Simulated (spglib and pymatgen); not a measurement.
Data:

```xyz
12
Lattice="4.3301 0.0000 0.0000 -2.1650 3.7499 0.0000 0.0000 0.0000 7.0268" Properties=species:S:1:pos:R:3 pbc="T T T"
Be     0.0000     0.0000     3.5134
Be     0.0000     0.0000     0.0000
Be     3.2308     0.6347     1.7567
Be    -1.0657     3.1153     5.2701
Be     1.0657     3.1153     5.2701
Be     1.0993     0.6347     1.7567
Be     2.1650     2.4806     1.7567
Be     0.0000     1.2694     5.2701
Ru     0.0000     2.5000     3.0796
Ru     2.1650     1.2500     3.9472
Ru     2.1650     1.2500     6.5930
Ru     0.0000     2.5000     0.4338
```

Problem. Determine the space group and list the independent atoms.

Solution. Hexagonal, point group 6/mmm, Pearson symbol hP12; the primitive cell holds 12 atoms. Sites, in one of the equivalent choices of origin:

Space group P6₃/mmc (No. 194); a = b = 4.3301 Å, c = 7.0268 Å, α = β = 90.00°, γ = 120.00°

```tsv
atom	site	symmetry	x	y	z
Be	2a	-3m.	0.0000	0.0000	0.0000
Be	6h	mm2	0.3385	0.1692	0.2500
Ru	4f	3m.	0.3333	0.6667	0.0617
```

The structure is the DFT-relaxed one (GGA, GGA+U or r2SCAN) of Materials Project entry mp-1103315. By spglib and pymatgen, symprec 0.01 Å.
